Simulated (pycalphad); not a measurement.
Source of the numbers: pycalphad with the COST 507 light-alloy database (1999); pressure 1 atm. The data set is of 1999 and partly superseded. Phase fractions are per mole of atoms.

Alloy Cu-4.8Mg (at.%). At 1275 K the liquid holds 6.2 and the FCC_A1 solid 0.729 at.% Mg; the final invariant liquid holds 20.9 at.%.

Q: Use the Scheil equation x_L = x₀ f_L^(k−1) with a constant partition coefficient to estimate the liquid left at the invariant point, and compare with a stepwise Scheil-Gulliver run on the full database.

A: k = 0.12, so f_L = (20.9/4.8)^(1/(k − 1)) ≈ 0.19. The stepwise run (steps of 2 K), in which k changes along the path, leaves 0.17 at 999 K.

FCC_A1 is fcc.
